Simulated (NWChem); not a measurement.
```json
[
 {"": "A", "SMILES": "[CH3][Zn][SeH]", "formula": "CH4SeZn", "geometry optimised at": "PBE0/def2-SVP"},
 {"": "B", "SMILES": "O[Si@@H]1C=CO1", "formula": "C2H4O2Si", "geometry optimised at": "PBE0/def2-SVP"},
 {"": "C", "SMILES": "C[SiH2]OC=O", "formula": "C2H6O2Si", "geometry optimised at": "B3LYP/6-31G* (spherical d)"},
 {"": "D", "SMILES": "CN[SiH2]N", "formula": "CH8N2Si", "geometry optimised at": "PBE-D3(BJ)/def2-SVP"}
]
```

Problem. Rank by dipole moment, lowest first, as NWChem gives it at PBE0/STO-3G. Flexible species stand in one conformer each, which need not be the lowest.

Solution. D (0.58 D), B (1.09 D), A (1.50 D), C (1.93 D)
